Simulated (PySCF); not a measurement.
Gas-phase reaction: Al₂H₆ + 2 C₃H₄ (propyne) → 2 AlCH₃ + 4 CH₂

Method: PySCF energies plus ideal-gas RRHO corrections (1 bar). † marks an energy on the PBE0/def2-TZVP geometry and frequencies. CCSD(T) freezes the core. Open shells (unrestricted): CH₂ (multiplicity 3); the rest are closed-shell singlets. Al₂H₆, AlCH₃: computed as isolated molecules; such fragments, hydroxides, amides, oligomers or adducts are transient or little studied in the gas. CCSD(T) isn't extrapolated to the basis-set limit; its ΔH°(298 K) is 1362.2 kJ in def2-SVP and 1391.5 kJ in def2-TZVPP. The harmonic model lacks anharmonicity and excited electronic states, which grow with temperature; levels with a mode under 35 cm⁻¹ are left out.

ΔH° and ΔS° at 298 K: CCSD(T)/def2-SVP† 1362 kJ, 493 J/K; HF/def2-TZVP† 901 kJ, 493 J/K; M06-2X/def2-TZVP† 1378 kJ, 493 J/K.

Problem. With the heat capacities included, give log10 K (1 bar) at 500, 1000, 1400, 1800, 2500 K from CCSD(T)/def2-SVP†, HF/def2-TZVP†, M06-2X/def2-TZVP†.

Solution. 
```
T (K)  CCSD(T)/def2-SVP†  HF/def2-TZVP†  M06-2X/def2-TZVP†
-----  -----------------  -------------  -----------------
500               -116.4          -68.3             -118.1
1000               -45.3          -21.2              -46.1
1400               -25.2           -8.0              -25.8
1800               -14.2           -0.9              -14.7
2500                -3.7            5.9               -4.0
```
